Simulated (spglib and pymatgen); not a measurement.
Ho3B7W: one structure

This cell was written in a non-standard basis with a shifted origin.

```
Ho3B7W
1.0
    0.00000    15.93938     0.00000
    1.72934     7.96969     9.45982
    1.72934     7.96969     0.00000
B Ho W
14 6 2
Direct
  0.97992   0.48330   0.75850
  0.04443   0.64160   0.60020
  0.22660   0.92422   0.31758
  0.86466   0.53828   0.70352
  0.01856   0.98330   0.25850
  0.01856   0.29990   0.94190
  0.86466   0.74492   0.49688
  0.22660   0.35898   0.88282
  0.77188   0.42422   0.81758
  0.95405   0.14160   0.10020
  0.13382   0.24492   0.99688
  0.77188   0.85898   0.38282
  0.13382   0.03828   0.20352
  0.97992   0.79990   0.44190
  0.74270   0.14160   0.10020
  0.60622   0.45159   0.79021
  0.60622   0.83161   0.41019
  0.39226   0.95159   0.29021
  0.39226   0.33161   0.91019
  0.25578   0.64160   0.60020
  0.44637   0.64160   0.60020
  0.55211   0.14160   0.10020
```

Q: Determine the space group and list the independent atoms.

A: Orthorhombic, point group mmm, Pearson symbol oS44; the primitive cell holds 22 atoms. Sites, in one of the equivalent choices of origin:

Space group Cmcm (No. 63); a = 3.4587 Å, b = 15.9394 Å, c = 9.4598 Å, α = β = γ = 90.00°

| atom | site | symmetry | x | y | z |
|---|---|---|---|---|---|
| Ho | 8f | m.. | 0.0000 | 0.1070 | 0.5600 |
| Ho | 4c | m2m | 0.0000 | 0.2435 | 0.2500 |
| B | 8f | m.. | 0.0000 | 0.7274 | 0.0326 |
| B | 8f | m.. | 0.0000 | 0.6346 | 0.1467 |
| B | 8f | m.. | 0.0000 | 0.5193 | 0.0917 |
| B | 4c | m2m | 0.0000 | 0.4548 | 0.2500 |
| W | 4c | m2m | 0.0000 | 0.0529 | 0.2500 |

Structure: Materials Project mp-1191254, relaxed with DFT. Analysis: spglib and pymatgen, 0.01 Å.
